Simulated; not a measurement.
# CaSiSe3 (built on the sites of a database entry of CaSiO3): from the cell to its phonons, part 2 of 2

Wanted: vibrations and spectra of CaSiSe3 (built on the sites of a database entry of CaSiO3); the cell is already relaxed. After the zone centre comes a 2×2×2 q mesh on a 8×8×8 k mesh.

DFT PBEsol, scalar-relativistic, plane waves, PAW.

So far. Step 2 (Linear response at the zone centre): Before it was imposed, the acoustic sum rule was missed by 8.6e-6 eV/Å². Small misses are needed for a sound result but don't prove that mesh and cutoff are converged. The lowest optical mode is imaginary, 102.5i cm⁻¹, so the energy falls along it.

The structure was built from a prototype and need not be the compound's stable phase.

### Step 3. The dispersion (continued)

Tetrahedra on a 14×14×14 mesh, mean over bins of 5 cm-1. Interpolated from a 2×2×2 q mesh. The phonon density of states by wavenumber; read off at these points:

wavenumber (cm⁻¹), phonon density of states (1/cm⁻¹/cell) and a bar:
```
     -102      0.031 ####
      -98      0.223 ##############################
      -88      0.073 ##########
      -72      0.056 ########
      -68      0.151 ####################
      -58      0.071 ##########
      -42      0.031 ####
      -28      0.044 ######
      -12      0.009 #
        2      0.009 #
       18      0.014 ##
       32      0.037 #####
       42      0.089 ############
       48      0.082 ###########
       62      0.046 ######
       78      0.013 ##
       92      0.011 ##
      108      0.011 ##
      118      0.011 ##
      132      0.013 ##
      148      0.019 ###
      162      0.038 #####
      168      0.071 ##########
      178      0.013 ##
      192      0.032 ####
      208      0.005 #
      222      0.071 #########
      228      0.073 ##########
      238      0.031 ####
      252      0.021 ###
      268      0.022 ###
      282      0.027 ####
      298      0.028 ####
      312      0.014 ##
      328      0.000
```

The partial phonon density of states has structure finer than the step of the table below, so its rows give means over 20 cm⁻¹, whole bins alone (the curve runs from -113 to 341 cm⁻¹). Peaks (cm⁻¹: height): Ca -92.6: 0.0147, -66.9: 0.0448, -29.8: 0.0351, 44.4: 0.0491; Se -95.5: 0.176, -64.1: 0.0914, 47.2: 0.0358, 167.1: 0.0485, 189.9: 0.0396, 224.2: 0.0459; Si 81.5: 0.00776, 130.0: 0.00843, 158.5: 0.00653, 224.2: 0.0278, 235.6: 0.0355, 261.3: 0.0301, 289.8: 0.0310.

Phonopy on the run's constants, 11x11x11 mesh, Gaussian sigma 3.2 cm-1. Interpolated from a 2×2×2 q mesh. Table of partial phonon density of states by wavenumber; means over each step; values in 1/cm⁻¹/cell:

```
wavenumber (cm⁻¹)       Ca       Se       Si
             -100  0.00759   0.0910  0.00236
              -80   0.0105   0.0529  0.00318
              -60   0.0269   0.0679  0.00200
              -40   0.0205   0.0180   7.8e-4
              -20   0.0192  0.00581   3.8e-4
                0  0.00271  0.00221   6.8e-5
               20   0.0112  0.00915   5.3e-4
               40   0.0350   0.0262  0.00273
               60   0.0137   0.0296  0.00533
               80  0.00133  0.00865  0.00727
              100   9.8e-5  0.00308  0.00369
              120   3.2e-4  0.00813  0.00538
              140   2.0e-4  0.00824  0.00438
              160   1.6e-4   0.0336  0.00392
              180   5.1e-5   0.0261  0.00148
              200   1.9e-5   0.0153   6.5e-4
              220   8.8e-6   0.0241   0.0145
              240   5.4e-5   0.0137   0.0174
              260   1.1e-4  0.00455   0.0214
              280   9.8e-5  0.00114   0.0198
              300   1.3e-4   4.8e-4   0.0254
              320   2.1e-5   3.3e-5  0.00750
```

Symmetry leaves 4 wavevectors to solve. The lowest mode among them, the acoustic zeros apart, lies at q = (0, -0.5, -0.5) and is imaginary, 103.3i cm⁻¹, so the energy falls along it.

### Step 4. Isotope substitution, element Ca, natural mass 40.078 amu

An isotope changes the mass and not the force constants, so no new electronic calculation is needed; the shifts show which modes move this element.

The same force constants with the mass of Ca changed from 40.078 to 47.953 u (phonopy, no LO-TO term). Both lists are sorted by frequency; levels can cross, so a row need not hold one and the same mode. Modes under 3 cm⁻¹ are left out. Isotope shifts, by row, the first 40 of 57 rows:

```
          q  rank  natural mass (cm⁻¹)  changed mass (cm⁻¹)
      0 0 0     1               -102.5               -100.9
      0 0 0     2               -102.5               -100.9
      0 0 0     3               -102.5               -100.9
      0 0 0     4               -42.18               -42.18
      0 0 0     5               -42.18               -42.18
      0 0 0     6               -42.18               -42.18
      0 0 0     7               -38.98               -36.66
      0 0 0     8               -38.98               -36.66
      0 0 0     9               -38.98               -36.66
      0 0 0    13                226.5                226.5
      0 0 0    14                226.5                226.5
      0 0 0    15                226.5                226.5
   0 0 -0.5     1               -98.69               -98.69
   0 0 -0.5     2               -84.73               -84.73
   0 0 -0.5     3                -72.5               -70.66
   0 0 -0.5     4                -72.5               -70.66
   0 0 -0.5     5               -68.13               -68.13
   0 0 -0.5     6               -68.13               -68.13
   0 0 -0.5     7               -20.72               -19.43
   0 0 -0.5     8               -20.72               -19.43
   0 0 -0.5     9                46.86                44.21
   0 0 -0.5    10                46.86                46.86
   0 0 -0.5    11                48.35                46.86
   0 0 -0.5    12                190.7                190.7
   0 0 -0.5    13                222.6                222.6
   0 0 -0.5    14                222.6                222.6
   0 0 -0.5    15                282.7                282.7
0 -0.5 -0.5     1               -103.3                 -102
0 -0.5 -0.5     2               -103.3                 -102
0 -0.5 -0.5     3               -93.62               -93.62
0 -0.5 -0.5     4               -59.79               -59.79
0 -0.5 -0.5     5               -59.79               -59.79
0 -0.5 -0.5     6               -21.76               -19.89
0 -0.5 -0.5     7                40.43                37.46
0 -0.5 -0.5     8                40.43                37.46
0 -0.5 -0.5     9                71.17                71.17
0 -0.5 -0.5    10                75.03                75.03
0 -0.5 -0.5    11                171.2                171.2
0 -0.5 -0.5    12                194.8                194.8
0 -0.5 -0.5    13                214.6                214.6
```

A mode of this element alone would shift by -8.58 %. The highest zone-centre frequency without the field goes from 226.5 to 226.5 cm⁻¹ (+0.0 %).

### Step 5. Isotope substitution, element Se, natural mass 78.971 amu

The same for Se, from 78.97 to 81.92 u.

A mode of this element alone would shift by -1.81 %. The highest zone-centre frequency without the field goes from 226.5 to 223.8 cm⁻¹ (-1.2 %).

### Step 6. Isotope substitution, element Si, natural mass 28.085 amu

The same for Si, from 28.09 to 29.97 u.

A mode of this element alone would shift by -3.20 %. The highest zone-centre frequency without the field goes from 226.5 to 224.0 cm⁻¹ (-1.1 %).

### Step 7. Outcome

```yaml
space_group_within_0p01_a: Pm-3m
volume_per_atom: 22.8 Å³
electronic_character: no gap on this mesh
highest_optical_mode_at_the_zone_centre_no_lo_to_term: 226 cm⁻¹
lowest_optical_zone_centre_mode: -103 cm⁻¹
lowest_mode_on_the_q_mesh_acoustic_modes_at_gamma_apart: -103 cm⁻¹
highest_frequency_on_the_path_or_at_a_solved_wavevector: 325 cm⁻¹
imaginary_modes_on_the_2x2x2_q_mesh: yes
```

In words: Modes are clearly imaginary (beyond 10i cm⁻¹) at 4 of the 4 irreducible wavevectors, most at q = (0, -0.5, -0.5) (103.3i cm⁻¹), so this structure is not a minimum of the energy. The optical modes at Γ span -103 to 226 cm⁻¹ (negative means imaginary). The highest mode in this list at Γ, 226.5 cm⁻¹, has its largest share on Se (66 % of the kinetic energy). With no gap, or one that is small against the smearing, the frequencies hang on the k mesh and the smearing, most of all near Kohn anomalies. The starting cell was built on a prototype and not taken from a measurement, so the phase need not exist. These are harmonic frequencies at zero temperature: anharmonic shifts, linewidths and thermal expansion are left out.

Wall times in the study that this comes from, which may hold more runs than are used here (PBEsol, CaSiSe3, cutoff 420 eV), all on 8 threads of Intel Xeon 6975P-C (Granite Rapids), shared host:

| run | atoms | k-mesh | q-mesh | runs | wall time |
| --- | --- | --- | --- | --- | --- |
| SCF | 5 | 4×4×4 | – | 1 | 1.2 s |
| cell relaxation | 5 | 6×6×6 | – | 1 | 4.2 s |
| cell relaxation | 5 | 8×8×8 | – | 5 | 2.4 s to 1.7 min each |
| DFPT phonons | 5 | 8×8×8 | – | 1 | 20 s |
| DFPT phonons | 5 | 8×8×8 | 2×2×2 | 1 | 85 s |
| SCF | 10 | 8×6×6 | – | 23 | 3.5 to 8.9 s each |
| cell relaxation | 10 | 8×6×6 | – | 3 | 42 to 96 s each |
| SCF | 5 | 8×8×8 | – | 23 | 0.77 to 3.2 s each |
| cell relaxation | 5 | 8×8×6 | – | 1 | 4.1 s |
| DFPT phonons | 5 | 8×8×6 | – | 1 | 32 s |
| cell relaxation | 5 | 9×9×9 | – | 1 | 30 s |
| DFPT phonons | 5 | 9×9×9 | – | 1 | 91 s |
| cell relaxation | 5 | 10×6×6 | – | 1 | 11 s |
| DFPT phonons | 5 | 10×6×6 | – | 1 | 64 s |

[Logs are printed without paths, hosts, clocks, repeated set-up lines and the standing remarks that a program may print on its own settings, such as how far it seeks lower states.]

[Hosts, paths, dates, database ids (printed as entryN), source tags and the programs' standing remarks are cut or masked in the printed files.]
